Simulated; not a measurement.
An input for the program (AlIn2N3 (Cmc2_1)):

```yaml
crystal:
  lattice:
    - [5.1481021059, -2.9628729689, 0.0]
    - [5.1481021059, 2.9628729689, 0.0]
    - [0.0, 0.0, 5.500038]
  atoms:
    - { symbol: Al, position: [0.341243, 0.658757, 0.989218] }
    - { symbol: Al, position: [0.658757, 0.341243, 0.489218] }
    - { symbol: In, position: [0.988295, 0.335413, 0.987121] }
    - { symbol: In, position: [0.664587, 0.011705, 0.987121] }
    - { symbol: In, position: [0.011705, 0.664587, 0.487121] }
    - { symbol: In, position: [0.335413, 0.988295, 0.487121] }
    - { symbol: "N", position: [0.968855, 0.332959, 0.385637] }
    - { symbol: "N", position: [0.667041, 0.031145, 0.385637] }
    - { symbol: "N", position: [0.031145, 0.667041, 0.885637] }
    - { symbol: "N", position: [0.332959, 0.968855, 0.885637] }
    - { symbol: "N", position: [0.368643, 0.631357, 0.337266] }
    - { symbol: "N", position: [0.631357, 0.368643, 0.837266] }
kpoints:
  mp_grid: { grid: [3, 3, 2] }
hamiltonian:
  xc:
    exchange: pbe
    correlation: pbe
    exx: { coeff: 0.05, omega: 0.2078 }
  pseudopotentials: { kind: paw, paw: { folder: soft_1 } }
scf:
  occupations: { method: fixed }
gw:
  n_empty_bands: 699
  ecut_chi: 150.0
  qp_bands: [v4, c4]
  qp_kpoints: band_edges
  screening: { model: contour_deformation }
```

```sh
dft run input.yaml --threads 2 --pin off --max-ram 92160MiB --backend cuda --events-out ev --progress --plain --runs-dir out --devices 1 --max-vram 13GiB
```

Estimate wall time and host memory on 1 × NVIDIA H100 80GB HBM3 (shared by 6 runs) with 2 threads of AMD EPYC 7R13 (Zen 3), shared host.

It took 2.1 min; on shared hardware allow 62 s to 4.1 min. Peak host memory was 2.4 GiB. The sizes that set the cost: 3247 plane waves a state, 8 irreducible k points, 743 bands summed, 689 plane waves in the screening and 14 SCF cycles.

The screening grows as filled bands × empty bands × pairs of k points, times the square of the screening basis for the matrix.

[Paths, hosts, dates, memory and timing lines, banners, echoed tables and standing remarks are left out of the program output.]

[Logs are printed without paths, hosts, clocks, repeated set-up lines and the standing remarks that a program may print on its own settings, such as how far it seeks lower states.]

[Runs of the session that timed out or met a known fault of the program may be left out.]

[Cells called generated may have been cut or substituted from an entry of the Crystallography Open Database or the Materials Project.]

[Hosts, paths, dates, database ids (printed as entryN), source tags and the programs' standing remarks are cut or masked in the printed files.]
